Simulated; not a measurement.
Unnamed-code run on MgB2 (P6mm, 3 atoms in the cell): self-consistent single point.

Computed with PBEsol, default PAW files made with PBE (plane waves; the unnamed code).

The change in words: lattice scaled by 0.98; kpoints.mp_grid.grid: 12 12 9 → 24 24 18; scf.occupations.width: 0.1 eV → 0.05 eV. Reference geometry:
```
MgB2
1.0
    1.55272    -2.68940     0.00000
    1.55272     2.68940     0.00000
    0.00000     0.00000     3.53760
Mg B
1 2
Cartesian
  0.00000   0.00000   0.05000
  1.55272   0.89647   1.76880
  1.55272  -0.89647   1.76880
```

Reference input (self-consistent single point, DFT, PBEsol, plane waves, default PAW files made with PBE): basis.ecutwfc = 420 eV; kpoints.mp_grid.grid = 12 12 9; hamiltonian.xc = pbesol; hamiltonian.pseudopotentials = {kind: paw} (the program's default PAW files); scf.occupations.method = fermi_dirac; scf.occupations.width = 0.1 eV. This run's input differs from it in these lines:

Input for the unnamed code:
```diff
@@ -2,5 +2,5 @@
   lattice:
-    - [1.552725, -2.689399, 0.000000]
-    - [1.552725, 2.689399, 0.000000]
-    - [0.000000, 0.000000, 3.537600]
+    - [1.521670, -2.635611, 0.000000]
+    - [1.521670, 2.635611, 0.000000]
+    - [0.000000, 0.000000, 3.466848]
   atoms:
@@ -12,3 +12,3 @@
 kpoints:
-  mp_grid: { grid: [12, 12, 9] }
+  mp_grid: { grid: [24, 24, 18] }
 hamiltonian:
@@ -17,3 +17,3 @@
 scf:
-  occupations: { method: fermi_dirac, width: 0.1 }
+  occupations: { method: fermi_dirac, width: 0.05 }
 output:
```

The program printed (abridged):

```
SCF iter   1: F=—  HF=-2217.778465 eV  |F-HF|=—  |Δ(HF+E_count)|=         —  Δρ=4.15e-3  dr2=6.07e-3  ethr=1.77e-3  ⟨swp⟩=5.3  Hψ=39549  notcnv=0
all-band conjugate gradients solve this SCF's bands
preconditioner: auto → none
SCF iter   2: F=—  HF=-2217.777400 eV  |F-HF|=—  |Δ(HF+E_count)|=   1.06e-3  Δρ=2.36e-3  dr2=2.19e-3  ethr=3.79e-5  ⟨swp⟩=1.6  Hψ=13177  notcnv=0
SCF iter   3: F=—  HF=-2217.776705 eV  |F-HF|=—  |Δ(HF+E_count)|=   6.95e-4  Δρ=3.54e-4  dr2=4.13e-5  ethr=1.37e-5  ⟨swp⟩=2.2  Hψ=9987  notcnv=0
SCF iter   4: F=—  HF=-2217.776694 eV  |F-HF|=—  |Δ(HF+E_count)|=   1.03e-5  Δρ=6.28e-5  dr2=1.71e-6  ethr=2.58e-7  ⟨swp⟩=2.5  Hψ=11106  notcnv=0
iter 5 did not close the SCF: its close was put off for the readings that it lacked (scf_convergence_deferred on its scf_iter line)
SCF iter   5: F=-2217.776694 eV  HF=-2217.776694 eV  |F-HF|=3.50e-8  |Δ(HF+E_count)|=   3.39e-7  Δρ=1.29e-5  dr2=6.46e-8  ethr=1.07e-8  ⟨swp⟩=2.1  Hψ=8847  notcnv=0
SCF iter   6: F=-2217.776694 eV  HF=-2217.776694 eV  |F-HF|=9.01e-10  |Δ(HF+E_count)|=   1.42e-8  Δρ=2.01e-6  dr2=1.39e-9  ethr=4.04e-10  ⟨swp⟩=2.7  Hψ=24458  notcnv=0
SCF 1 converged in 6 iterations: F = -2217.776694 eV  dr2 = 1.39e-9
Free energy (F): -2217.776694 eV
Internal energy: -2217.771021 eV  (E = F + TS)
E sigma→0 (E₀):  -2217.773858 eV
Entropy (-TS):   -0.005672 eV (-1.891 meV/atom)
Fermi energy:    9.628263 eV
--- Forces (eV/Å), atoms counted from 1 ---
  atom   1  Mg     0.00000000     0.00000000    -0.37520232
  atom   2  B     -0.00000000    -0.00000000     0.18756732
  atom   3  B     -0.00000000     0.00000000     0.18756732
--- Stress (GPa, compression-positive) ---
        3.995798       0.000000       0.000000
        0.000000       3.995798       0.000000
        0.000000       0.000000       3.074773
  P = ⅓ Tr σ = 3.6888 GPa (36.888 kbar)
  The stress holds the Pulay correction. Without it, at fixed plane waves, as pw.x and ABINIT print it: P = 3.5078 GPa
```

The run converged in 6 iterations. Against the reference run the free energy stays essentially unchanged (within 1 meV/atom), the pressure goes from -5.51 to 3.69 GPa and the largest force goes from 0.304 to 0.375 eV/Å. The full log also holds: “iter 5 did not close the SCF: its close was put off for the readings that it lacked (scf_convergence_deferred on its scf_iter line)”.

The starting cell has typed, rounded lattice constants, without a prior relaxation at this level. Its lattice was rescaled by up to half a per cent. One atom was moved a little off its site on purpose. For this run, on top of that: lattice scaled by 0.98. With a pressure of about 4 GPa the cell is away from its equilibrium volume at this level. The unnamed code's pressure includes its estimate of the finite-basis (Pulay) stress.
